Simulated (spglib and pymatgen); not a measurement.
Total pair distribution g(r) of the ideal crystal, all pairs weighted alike, broadened by a Gaussian of σ = 0.08 Å:

```
r (Å) | g(r)
      2.5 |  0.00
      2.6 | # 0.06
      2.7 | ####### 0.74
      2.8 | ###################### 2.30
      2.9 | ######################## 2.49
      3.0 | ########################## 2.71
      3.1 | ############################## 3.11
      3.2 | ################### 1.97
      3.3 | ######################## 2.51
      3.4 | ########################### 2.78
      3.5 | ########## 0.99
      3.6 | # 0.08
      3.7 |  0.00
      3.8 | # 0.08
      3.9 | ####### 0.78
      4.0 | ################# 1.81
      4.1 | ######### 0.96
      4.2 | # 0.12
      4.3 | # 0.09
      4.4 | ### 0.34
      4.5 | #### 0.43
      4.6 | ### 0.28
      4.7 | ### 0.31
      4.8 | ############## 1.50
      4.9 | ######################## 2.44
      5.0 | ################# 1.77
      5.1 | ######## 0.86
      5.2 | ##### 0.49
      5.3 | ##### 0.52
      5.4 | ###### 0.62
      5.5 | ######### 0.95
      5.6 | ############## 1.42
      5.7 | ############## 1.49
      5.8 | ######### 0.97
      5.9 | ###### 0.59
      6.0 | ########## 1.04
```

To which candidate does the pair distribution belong?
A. YGaAu, C2/m (No. 12), a = 10.4516 Å, b = 4.4571 Å, c = 7.1207 Å, α = γ = 90.00°, β = 131.77°
B. Y2InAu2, P4/mbm (No. 127), a = b = 7.8219 Å, c = 3.8267 Å, α = β = γ = 90.00°
C. Y3(ZnAu2)2, Amm2 (No. 38), a = 3.8657 Å, b = 12.7894 Å, c = 7.5738 Å, α = β = γ = 90.00°
D. YCdAu, P-62m (No. 189), a = b = 7.6729 Å, c = 3.9952 Å, α = β = 90.00°, γ = 120.00°

D, YCdAu, P-62m (No. 189), a = b = 7.6729 Å, c = 3.9952 Å, α = β = 90.00°, γ = 120.00°

Other candidates: Y2InAu2, DFT-relaxed, Materials Project mp-1079933; Y3(ZnAu2)2, DFT-relaxed, Materials Project mp-1216085; YGaAu, DFT-relaxed, Materials Project mp-1215979.

Coordinates from mp-1206674 of the Materials Project (computed, not measured). (spglib and pymatgen; tolerance 0.01 Å.)
